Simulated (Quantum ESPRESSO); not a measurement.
Cs2RbInI6, space group Fm-3m (No. 225):

```xyz
10
Lattice="0.0000 6.4415 6.4415 6.4415 0.0000 6.4415 6.4415 6.4415 0.0000" Properties=species:S:1:pos:R:3 pbc="T T T"
Cs     9.6622     9.6622     9.6622
Cs     3.2207     3.2207     3.2207
Rb     6.4415     6.4415     6.4415
In     0.0000     0.0000     0.0000
I      2.9458     6.4415     6.4415
I      9.9371     6.4415     6.4415
I      6.4415     2.9458     6.4415
I      6.4415     9.9371     6.4415
I      6.4415     6.4415     2.9458
I      6.4415     6.4415     9.9371
```
Geometry: a computed entry of the Materials Project; it was not checked against measured cells. It is Cs2RbInI6 in Fm-3m; whether this form has been observed was not checked. Stability against distortions was not tested.

```tsv
site	Wyckoff letter	site symmetry
Cs	c	-43m
Rb	b	m-3m
In	a	m-3m
I	e	4mm
```

Cores are frozen. I had no test against all-electron runs. Spin–orbit coupling is left out, a limit on I.

Q: Where does symmetry force the field gradient to vanish or to be axial, and what does the PAW reconstruction of the field gradient on a scalar-relativistic PBE ground state (a modified build of Quantum ESPRESSO, JTH datasets) give?

A: 
```json
[
 {"site": "Cs", "by symmetry": "vanishes (cubic site)", "Vzz (a.u.)": "0", "η_Q": "–"},
 {"site": "Rb", "by symmetry": "vanishes (cubic site)", "Vzz (a.u.)": "0", "η_Q": "–"},
 {"site": "In", "by symmetry": "vanishes (cubic site)", "Vzz (a.u.)": "0", "η_Q": "–"},
 {"site": "I", "by symmetry": "axial, η = 0 (an axis of order 3 or more)", "Vzz (a.u.)": "4.094", "η_Q": "0.00"}
]
```
